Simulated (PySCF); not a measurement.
Gas-phase reaction: In(CH₃)₃ + C₂H₄ = InCH₃ + C₄H₁₀ (n-butane)

Computed with PySCF and rigid-rotor harmonic-oscillator thermochemistry at 1 bar. † marks an energy on the PBE0/def2-TZVP geometry and frequencies; other levels use their own. MP2 and CCSD(T) freeze the core. All species are closed-shell singlets. B3LYP is the form with VWN-RPA correlation. In: scalar-relativistic def2 core potential, no spin-orbit coupling. InCH₃: computed as isolated molecules; such fragments, hydroxides, amides, oligomers or adducts are transient or little studied in the gas. MP2 isn't extrapolated to the basis-set limit. CCSD(T) isn't extrapolated to the basis-set limit.

```
level               ΔH°(298 K), kJ
------------------  --------------
B3LYP/def2-TZVP†               ___
CCSD(T)/def2-SVP†             -129
MP2/def2-SVP†                 -121
PBE0/def2-SVP†                 ___
PBE0/def2-TZVP                 ___
r2SCAN/def2-TZVP†              -99
LDA/def2-TZVP†                -122
ωB97M-V/def2-TZVP†             ___
```

**Question.** Complete the blanks.

**Answer.** 
- B3LYP/def2-TZVP†, ΔH°(298 K), kJ: -108
- PBE0/def2-SVP†, ΔH°(298 K), kJ: -141
- PBE0/def2-TZVP, ΔH°(298 K), kJ: -113
- ωB97M-V/def2-TZVP†, ΔH°(298 K), kJ: -96
